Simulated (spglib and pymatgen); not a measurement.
Film: Ce4Ni3Bi8, P-4m2 (No. 115), a = b = 4.5633 Å, c = 19.3996 Å, α = β = γ = 90.00°.

Substrate: GaN, P6₃mc (No. 186), a = b = 3.1889 Å, c = 5.1924 Å, α = β = 90.00°, γ = 120.00°; face (100).

Q: How well do low-index faces of Ce4Ni3Bi8 match GaN (100)? Give a small common cell within about 3 % in length and 1 % in angle.

A: This is not unique; one that fits is lattice matching after Zur and McGill, cells up to 250 Å², about 3 % in length and 1 % in angle, strain as put on the film; geometry alone, chemistry at the interface ignored.

```csv
film face,film meshes,substrate meshes,area (Å²),side 1 (Å),side 2 (Å),angle (°),strain 1 (%),strain 2 (%)
(001),8,10,165.6,6.38,25.96,90.0,-1.2,+0.6
(100),none,–,–,–,–,–,–,–
(110),none,–,–,–,–,–,–,–
(101),none,–,–,–,–,–,–,–
```

GaN: Structure: Materials Project mp-804, relaxed with DFT.

The structure is the DFT-relaxed one (GGA, GGA+U or r2SCAN) of Materials Project entry mp-1227331. Analysis: spglib and pymatgen, 0.01 Å.
